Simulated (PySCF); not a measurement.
C₂HO₃, SMILES O=[C]C(=O)O, multiplicity 2. Atoms are numbered in the order given.

```xyz
6

O      0.0880     2.0800     0.0000
C      0.0789     0.9139     0.0000
C     -0.1037    -0.4828     0.0000
O     -1.2309    -0.9637     0.0000
O      1.0595    -1.1750     0.0000
H      0.8165    -2.1162     0.0000
```
Charge 0, spin multiplicity 2.

Coordinates come from a B3LYP-D3(BJ)/def2-SVP optimisation. A frequency run showed that this geometry is not a minimum. The isomer is the one that the SMILES or the coordinates give; other isomers of the formula were not compared. The values are those of a single conformer.

Computed with B3LYP/pcH-1 run with PySCF.

Unrestricted Kohn–Sham, ⟨S²⟩ = 0.754. Hyperfine tensors hold the contact and dipolar terms, without spin-orbit corrections.

Computed hyperfine couplings:
```csv
nucleus,A(iso) (MHz),A(iso) (G),dipolar principal values (MHz)
17O no. 1,-22.6,-8.1,"-95.6, 47.3, 48.3"
13C no. 2,18.4,6.6,"-43.8, -37.6, 81.4"
13C no. 3,-23.7,-8.4,"-10.2, -6.8, 17.0"
17O no. 4,-19.3,-6.9,"-83.5, 41.2, 42.3"
17O no. 5,-0.8,-0.3,"-18.0, 8.3, 9.7"
1H no. 6,-5.8,-2.1,"-3.8, -3.2, 7.0"
```

**Question.** And the g tensor (effective nuclear charges for spin-orbit coupling, GIAO)? (An estimate is asked for; the answer gives what the named calculation found.)

**Answer.** principal values 1.9938, 2.0020, 2.0063; isotropic 2.0007.
